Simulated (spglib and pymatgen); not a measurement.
Sr3(AlSn)2 in Immm

Space group Immm (No. 71); a = 4.492 Å, b = 4.987 Å, c = 19.946 Å, α = 90.00°, β = 90.00°, γ = 90.00°

```json
[
 {"atom": "Sr", "site": "4j", "symmetry": "mm2", "x": "0.5000", "y": "0.0000", "z": "0.1825"},
 {"atom": "Sr", "site": "2a", "symmetry": "mmm", "x": "0.0000", "y": "0.0000", "z": "0.0000"},
 {"atom": "Al", "site": "4i", "symmetry": "mm2", "x": "0.0000", "y": "0.0000", "z": "0.4364"},
 {"atom": "Sn", "site": "4j", "symmetry": "mm2", "x": "0.0000", "y": "0.5000", "z": "0.1411"}
]
```

In the conventional cell, repeated periodically, the Al atom at (0.0000, 0.0000, 0.4364) of the first cell is replaced by Sc; no atom relaxes.

**Question.** Give the symmetry of the changed crystal and its independent sites.

**Answer.** Orthorhombic, point group mm2 (order 4, from 8), Pearson symbol oP14. Geometry alone; nothing is said of energy. Sites in one of the equivalent settings:

Space group Pmm2 (No. 25); a = 4.4921 Å, b = 4.9869 Å, c = 19.9457 Å, α = β = γ = 90.00°

```tsv
atom	site	symmetry	x	y	z
Sr	1b	mm2	0.0000	0.5000	0.6825
Sr	1c	mm2	0.5000	0.0000	0.8175
Sr	1a	mm2	0.0000	0.0000	0.0000
Al	1d	mm2	0.5000	0.5000	0.9364
Al	1a	mm2	0.0000	0.0000	0.5636
Sn	1b	mm2	0.0000	0.5000	0.8589
Sn	1c	mm2	0.5000	0.0000	0.6411
Sr	1c	mm2	0.5000	0.0000	0.1825
Sr	1b	mm2	0.0000	0.5000	0.3175
Sr	1d	mm2	0.5000	0.5000	0.5000
Sc	1a	mm2	0.0000	0.0000	0.4364
Al	1d	mm2	0.5000	0.5000	0.0636
Sn	1c	mm2	0.5000	0.0000	0.3589
Sn	1b	mm2	0.0000	0.5000	0.1411
```

Coordinates from mp-7376 of the Materials Project (computed, not measured). By spglib and pymatgen, symprec 0.01 Å.
